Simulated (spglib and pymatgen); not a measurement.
**Rb2Bi2O5: a form to analyse**

An unreduced description of a crystal follows.

```
Rb2Bi2O5
1.0
  -10.16770     2.11367    -2.75328
    2.37740    -1.64817    -3.22586
   -1.90106    -2.03461     5.45855
Bi O Rb
2 5 2
Direct
  0.57500   0.00630   0.05867
  0.10130   0.05890   0.58497
  0.60554   0.56738   0.08921
  0.07076   0.49782   0.55443
  0.60554   0.56738   0.58921
  0.07076   0.49782   0.05443
  0.33815   0.53260   0.82182
  0.33815   0.53260   0.32182
  0.83815   0.53260   0.82182
```

Q: Find the space group, the conventional cell and the occupied Wyckoff positions.

A: Tetragonal, point group 4/mmm, Pearson symbol tP9; the primitive cell holds 9 atoms. Sites, in one of the equivalent choices of origin:

Space group P4/mmm (No. 123); a = b = 4.333 Å, c = 8.825 Å, α = β = γ = 90.00°

```
atom  site  symmetry       x       y       z
----  ----  --------  ------  ------  ------
Rb      1a     4/mmm  0.0000  0.0000  0.0000
Rb      1b     4/mmm  0.0000  0.0000  0.5000
Bi      2h       4mm  0.5000  0.5000  0.2631
O       4i      2mm.  0.0000  0.5000  0.2326
O       1d     4/mmm  0.5000  0.5000  0.5000
```

Coordinates from mp-975106 of the Materials Project (computed, not measured). (spglib and pymatgen; tolerance 0.01 Å.)
